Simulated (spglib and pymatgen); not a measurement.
```cif
data_In2Ni4Sc4
_chemical_formula_sum 'Sc4 In2 Ni4'
_space_group_name_H-M_alt 'P4/mbm'
_space_group_IT_number 127
_space_group_name_Hall '-P 4 2ab'
_cell_length_a 7.13601
_cell_length_b 7.13601
_cell_length_c 3.33039
_cell_angle_alpha 90.000
_cell_angle_beta 90.000
_cell_angle_gamma 90.000
loop_
_atom_site_label
_atom_site_type_symbol
_atom_site_symmetry_multiplicity
_atom_site_Wyckoff_symbol
_atom_site_fract_x
_atom_site_fract_y
_atom_site_fract_z
_atom_site_occupancy
Sc1 Sc 4 h 0.32808 0.17192 0.50000 1
In1 In 2 a 0.00000 0.00000 0.00000 1
Ni1 Ni 4 g 0.12163 0.37837 0.00000 1
```

**Question.** Compute the powder pattern for Mo Kα radiation (λ = 0.71073 Å).

**Answer.** Simulated powder pattern, Mo Kα, λ = 0.71073 Å (kinematic, ideal powder, no thermal factors, no anomalous dispersion; the 30 strongest lines at most, above 1 %, up to 2θ = 45°):

```tsv
2θ (°)	I/Imax (%)	hkl
11.43	16	(200)
12.25	33	(001)
14.69	16	(111)
16.19	28	(220)
16.79	71	(201)
17.74	100	(211)
18.12	96	(310)
20.36	12	(221)
20.69	15	(320)
21.93	44	(311)
23.70	5.5	(410)
24.11	14	(321)
24.64	22	(002)
25.74	12	(420)
27.38	12	(331)
28.59	9.1	(421)
29.42	12	(510)
29.63	9.4	(222)
30.76	38	(312)
31.98	32	(511)
32.39	6.9	(322)
32.72	11	(440)
33.55	10	(521)
35.06	14	(441)
35.93	8.1	(422)
38.74	9.7	(512)
38.85	9.5	(621)
39.62	7.0	(213)
41.39	9.1	(442)
44.00	6.3	(641)
```

Coordinates from mp-13416 of the Materials Project (computed, not measured). Analysis: spglib and pymatgen, 0.01 Å.
